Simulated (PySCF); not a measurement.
Gas-phase reaction: 2 BH₂F + 2 BF₂ ⇌ 4 BH + 3 F₂

Method: PySCF energies plus ideal-gas RRHO corrections (1 bar). † marks an energy on the PBE0/def2-TZVP geometry and frequencies; other levels use their own. Open shells (unrestricted): BF₂ (multiplicity 2); the rest are closed-shell singlets. BH₂F: computed as isolated molecules; such fragments, hydroxides, amides, oligomers or adducts are transient or little studied in the gas.

```csv
level,"ΔH°(298 K), kJ"
BLYP/def2-TZVP†,?
HF/def2-TZVP†,3544
PBE/def2-TZVP†,?
PBE0/def2-SVP†,3563
PBE0/def2-TZVP,?
r2SCAN/def2-TZVP†,3558
LDA/def2-TZVP†,3641
ωB97M-V/def2-TZVP†,?
```

Problem. Complete the blanks.

Solution. 
- BLYP/def2-TZVP†, ΔH°(298 K), kJ: 3340
- PBE/def2-TZVP†, ΔH°(298 K), kJ: 3421
- PBE0/def2-TZVP, ΔH°(298 K), kJ: 3502
- ωB97M-V/def2-TZVP†, ΔH°(298 K), kJ: 3407
